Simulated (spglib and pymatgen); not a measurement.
```
CELL_PARAMETERS angstrom
      4.90303    -1.57370     0.00000
      4.90303     1.57370     0.00000
     -0.00748     0.00000     7.31837
ATOMIC_POSITIONS crystal
  Ca 0.24914 0.24914 0.24333
  Ca 0.75086 0.75086 0.75667
  Ir 0.00000 0.00000 0.50000
  Rh 0.00000 0.00000 0.00000
  O  0.92298 0.92298 0.25270
  O  0.07702 0.07702 0.74730
  O  0.62685 0.62685 0.05086
  O  0.37315 0.37315 0.94914
  O  0.62586 0.62586 0.44781
  O  0.37414 0.37414 0.55219
```

Question: Compute the reciprocal basis b1, b2, b3 (a_i·b_j = 2π δ_ij).

Answer: rows in 1/Å:
```
 0.6407  -1.9963   0.0007
 0.6407   1.9963   0.0007
 0.0000   0.0000   0.8586
```

Zone volume 2.196 Å⁻³.

Question: Reduce the Γ-centred 14×14×6 Monkhorst–Pack mesh by symmetry and time reversal: how many points are left?

Answer: 324 of 1176.

The structure is the DFT-relaxed one (GGA, GGA+U or r2SCAN) of Materials Project entry mp-1227404. Worked out with spglib and pymatgen to 0.01 Å.
